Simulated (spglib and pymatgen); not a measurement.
SmAlPd: a form to analyse

```cif
data_Al4Pd4Sm4
_chemical_formula_sum 'Sm4 Al4 Pd4'
_space_group_name_H-M_alt 'Pnma'
_space_group_IT_number 62
_space_group_name_Hall '-P 2ac 2n'
_cell_length_a 7.04038
_cell_length_b 4.50684
_cell_length_c 7.78136
_cell_angle_alpha 90.000
_cell_angle_beta 90.000
_cell_angle_gamma 90.000
loop_
_atom_site_label
_atom_site_type_symbol
_atom_site_symmetry_multiplicity
_atom_site_Wyckoff_symbol
_atom_site_fract_x
_atom_site_fract_y
_atom_site_fract_z
_atom_site_occupancy
Sm1 Sm 4 c 0.03653 0.25000 0.32209 1
Al1 Al 4 c 0.14070 0.25000 0.93653 1
Pd1 Pd 4 c 0.22192 0.75000 0.11822 1
```

Q: Which lines does a powder of this crystal give with Ag Kα radiation (λ = 0.560885 Å)?

A: Simulated powder pattern, Ag Kα, λ = 0.560885 Å (kinematic, ideal powder, no thermal factors, no anomalous dispersion; the 30 strongest lines at most, above 1 %, up to 2θ = 30°):

| 2θ (°) | d (Å) | I/Imax (%) | hkl |
|---|---|---|---|
| 6.16 | 5.221 | 7.1 | (101) |
| 8.25 | 3.900 | 8.1 | (011) |
| 8.27 | 3.891 | 7.0 | (002) |
| 9.43 | 3.411 | 30 | (111) |
| 9.45 | 3.405 | 12 | (102) |
| 10.03 | 3.207 | 13 | (201) |
| 11.85 | 2.717 | 64 | (112) |
| 12.32 | 2.613 | 100 | (211) |
| 12.34 | 2.610 | 12 | (202) |
| 13.23 | 2.434 | 21 | (103) |
| 14.30 | 2.253 | 37 | (020) |
| 14.33 | 2.248 | 19 | (013) |
| 14.34 | 2.247 | 12 | (301) |
| 15.05 | 2.142 | 18 | (113) |
| 16.04 | 2.010 | 21 | (302) |
| 18.55 | 1.740 | 8.5 | (303) |
| 18.65 | 1.731 | 13 | (114) |
| 18.93 | 1.706 | 7.6 | (222) |
| 19.53 | 1.654 | 15 | (123) |
| 19.70 | 1.640 | 12 | (410) |
| 20.30 | 1.591 | 8.6 | (321) |
| 21.55 | 1.500 | 18 | (322) |
| 22.76 | 1.421 | 10 | (314) |
| 23.50 | 1.377 | 8.3 | (323) |
| 23.55 | 1.374 | 9.3 | (132) |
| 23.79 | 1.360 | 15 | (231) |
| 23.85 | 1.357 | 7.7 | (215) |
| 24.45 | 1.324 | 6.9 | (511) |
| 26.01 | 1.246 | 7.7 | (315) |
| 27.18 | 1.193 | 7.7 | (513) |

The structure is the DFT-relaxed one (GGA, GGA+U or r2SCAN) of Materials Project entry mp-1102212. Worked out with spglib and pymatgen to 0.01 Å.
